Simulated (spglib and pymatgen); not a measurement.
## Fe6Ge5: one structure

```yaml
crystal:
  lattice:
    - [4.94365, -3.90786, 0.00000]
    - [4.94365, 3.90786, 0.00000]
    - [-2.62518, 0.00000, 7.34272]
  atoms:
    - { symbol: Fe, position: [0.12370, 0.12370, 0.01730] }
    - { symbol: Fe, position: [0.87630, 0.87630, 0.98270] }
    - { symbol: Fe, position: [0.45560, 0.97620, 0.82450] }
    - { symbol: Fe, position: [0.54440, 0.02380, 0.17550] }
    - { symbol: Fe, position: [0.02380, 0.54440, 0.17550] }
    - { symbol: Fe, position: [0.97620, 0.45560, 0.82450] }
    - { symbol: Fe, position: [0.42130, 0.42130, 0.72120] }
    - { symbol: Fe, position: [0.57870, 0.57870, 0.27880] }
    - { symbol: Fe, position: [0.74770, 0.25230, 0.50000] }
    - { symbol: Fe, position: [0.25230, 0.74770, 0.50000] }
    - { symbol: Fe, position: [0.00000, 0.50000, 0.50000] }
    - { symbol: Fe, position: [0.50000, 0.00000, 0.50000] }
    - { symbol: Ge, position: [0.34360, 0.34360, 0.37260] }
    - { symbol: Ge, position: [0.65640, 0.65640, 0.62740] }
    - { symbol: Ge, position: [0.36420, 0.36420, 0.00600] }
    - { symbol: Ge, position: [0.63580, 0.63580, 0.99400] }
    - { symbol: Ge, position: [0.84710, 0.24270, 0.21270] }
    - { symbol: Ge, position: [0.15290, 0.75730, 0.78730] }
    - { symbol: Ge, position: [0.75730, 0.15290, 0.78730] }
    - { symbol: Ge, position: [0.24270, 0.84710, 0.21270] }
    - { symbol: Ge, position: [0.14940, 0.14940, 0.60070] }
    - { symbol: Ge, position: [0.85060, 0.85060, 0.39930] }
```

Question: Give it as an XYZ file.

Answer: 
```xyz
22
Lattice="4.9436 -3.9079 0.0000 4.9436 3.9079 0.0000 -2.6252 0.0000 7.3427" Properties=species:S:1:pos:R:3 pbc="T T T"
Fe     1.1776     0.0000     0.1270
Fe     6.0845     0.0000     7.2157
Fe     4.9139     2.0344     6.0541
Fe     2.3483    -2.0344     1.2886
Fe     2.3483     2.0344     1.2886
Fe     4.9139    -2.0344     6.0541
Fe     2.2722     0.0000     5.2956
Fe     4.9899     0.0000     2.0471
Fe     3.6311    -1.9360     3.6714
Fe     3.6311     1.9360     3.6714
Fe     1.1592     1.9539     3.6714
Fe     1.1592    -1.9539     3.6714
Ge     2.4191     0.0000     2.7359
Ge     4.8430     0.0000     4.6068
Ge     3.5852     0.0000     0.0441
Ge     3.6769     0.0000     7.2987
Ge     4.8292    -2.3619     1.5618
Ge     2.4329     2.3619     5.7809
Ge     2.4329    -2.3619     5.7809
Ge     4.8292     2.3619     1.5618
Ge    -0.0998     0.0000     4.4108
Ge     7.3619     0.0000     2.9319
```

Coordinates from mp-636946 of the Materials Project (computed, not measured). Analysis: spglib and pymatgen, 0.01 Å.
